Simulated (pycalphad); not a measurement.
Computed with pycalphad from the COST 507 light-alloy database (1999), at 1 atm. The data set is of 1999 and partly superseded. Phase fractions are per mole of atoms. Diffusion is slow at the low end, where real alloys seldom reach equilibrium.

Problem. Give the equilibrium state of Al-0.5Mg-0.41Cu (at.%) at 302 °C.

Solution. FCC_A1, fraction 0.994, with 0.50 Mg, 0.22 Cu at.%; ALCU_THETA, fraction 0.006, with no Mg, 33.1 Cu at.%.

Problem. Give the equilibrium state of Al-0.5Mg-0.41Cu (at.%) at 202 °C.

Solution. FCC_A1, fraction 0.986, with 0.20 Mg, 0.05 Cu at.%; SPHASE, fraction 0.012, with 25.0 Mg, 25.0 Cu at.%; ALCU_THETA, fraction 0.002, with no Mg, 33.3 Cu at.%.

Database names, with the compositions (at.%) that they take in these runs: ALCU_THETA: Al 67 Cu 33; SPHASE: Al 50 Mg 25 Cu 25. FCC_A1 is fcc. An entry "none" or "no" means that the model of the phase leaves that element out.
